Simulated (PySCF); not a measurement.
Gas-phase reaction: 2 InBr3 + 4 Cl ⇌ 2 InCl2 + 3 Br2

Energies from PySCF, thermal terms from the rigid-rotor harmonic-oscillator model, ideal gas at 1 bar. † marks an energy on the PBE0/def2-TZVP geometry and frequencies. MP2 freezes the core. Open shells (unrestricted): Cl (multiplicity 2), InCl2 (multiplicity 2); the rest are closed-shell singlets. Spin-orbit splitting is ignored; it lowers the true energy and changes the entropy of Cl. In: scalar-relativistic def2 core potential, no spin-orbit coupling. Br: all electrons, no relativistic terms. InCl2: computed as isolated molecules; such fragments, hydroxides, amides, oligomers or adducts are transient or little studied in the gas. MP2 isn't extrapolated to the basis-set limit.

| level | ΔH°(298 K), kJ |
|---|---|
| BLYP/def2-TZVP† | (withheld) |
| MP2/def2-SVP† | (withheld) |
| MP2/def2-TZVPP† | -94 |
| PBE/def2-TZVP† | (withheld) |
| PBE0/def2-QZVP† | -173 |
| ωB97X-V/def2-TZVP† | -125 |

Task: Complete the blanks.

Result: 
- BLYP/def2-TZVP†, ΔH°(298 K), kJ: -223
- MP2/def2-SVP†, ΔH°(298 K), kJ: 23
- PBE/def2-TZVP†, ΔH°(298 K), kJ: -247
